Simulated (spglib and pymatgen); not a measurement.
Simulated powder pattern, Cu Kα1, λ = 1.54056 Å (kinematic, ideal powder, no thermal factors, no anomalous dispersion; the 14 strongest lines at most, above 1 %, up to 2θ = 90°):

```csv
2θ (°),I/Imax (%)
13.23,31
18.98,23
19.40,19
23.24,16
28.42,100
28.99,55
33.37,43
33.68,28
34.33,55
41.85,14
52.55,12
52.89,20
53.88,19
62.92,17
```

### Question
Pick the candidate that matches the pattern.
A) Na2In2GeS6, Cc (No. 9), a = 12.3923 Å, b = 7.9537 Å, c = 12.4631 Å, α = γ = 90.00°, β = 108.64°
B) KIn(GeO3)2, C2/c (No. 15), a = 10.5177 Å, b = 9.6482 Å, c = 5.7238 Å, α = γ = 90.00°, β = 105.26°
C) NaIn(GeO3)2, C2/c (No. 15), a = 10.2671 Å, b = 9.1449 Å, c = 5.6199 Å, α = γ = 90.00°, β = 107.29°
D) LiInGeO4, Pnma (No. 62), a = 10.8904 Å, b = 6.1745 Å, c = 5.0688 Å, α = β = γ = 90.00°

### Answer
C, NaIn(GeO3)2, C2/c (No. 15), a = 10.2671 Å, b = 9.1449 Å, c = 5.6199 Å, α = γ = 90.00°, β = 107.29°

Other candidates: KIn(GeO3)2, DFT-relaxed, Materials Project mp-8709; LiInGeO4, DFT-relaxed, Materials Project mp-17854; Na2In2GeS6, DFT-relaxed, Materials Project mp-1190145.

Structure: Materials Project mp-1105143, relaxed with DFT. (spglib and pymatgen; tolerance 0.01 Å.)
